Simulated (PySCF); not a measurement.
Gas-phase reaction: AlCH3 + 3 CH3 + CCl ⇌ Al(CH3)2Cl + C3H6 (propylene)

Energies from PySCF, thermal terms from the rigid-rotor harmonic-oscillator model, ideal gas at 1 bar. † marks an energy on the PBE0/def2-TZVP geometry and frequencies. MP2 and CCSD(T) freeze the core. Open shells (unrestricted): CH3 (multiplicity 2), CCl (multiplicity 2, electronic degeneracy 4); the rest are closed-shell singlets. Spin-orbit splitting is ignored; it lowers the true energy and changes the entropy of CCl. Methyl groups turn as free rotors in Al(CH3)2Cl. AlCH3, Al(CH3)2Cl: computed as isolated molecules; such fragments, hydroxides, amides, oligomers or adducts are transient or little studied in the gas. MP2 isn't extrapolated to the basis-set limit; its ΔH°(298 K) is -1324.3 kJ in def2-SVP and -1331.8 kJ in def2-TZVPP. CCSD(T) isn't extrapolated to the basis-set limit; its ΔH°(298 K) is -1253.5 kJ in def2-SVP and -1256.0 kJ in def2-TZVPP. The harmonic model lacks anharmonicity and excited electronic states, which grow with temperature; levels with a mode under 35 cm⁻¹ are left out. Internal rotation in C3H6 (propylene) is treated as a harmonic vibration of one conformer, which makes the entropy rough.

ΔH° and ΔS° at 298 K: BLYP/def2-TZVP† -1188 kJ, -439 J/K; CCSD(T)/def2-SVP† -1254 kJ, -439 J/K; MP2/def2-TZVPP† -1332 kJ, -439 J/K.

### Question
With the heat capacities included, give log10 K (1 bar) at 500, 1200, 1400, 2000, 2500 K from BLYP/def2-TZVP†, CCSD(T)/def2-SVP†, MP2/def2-TZVPP†.

### Answer
| T (K) | BLYP/def2-TZVP† | CCSD(T)/def2-SVP† | MP2/def2-TZVPP† |
|---|---|---|---|
| 500 | 101.0 | 107.8 | 116.0 |
| 1200 | 28.4 | 31.2 | 34.6 |
| 1400 | 21.0 | 23.5 | 26.4 |
| 2000 | 7.9 | 9.6 | 11.7 |
| 2500 | 1.9 | 3.3 | 4.9 |
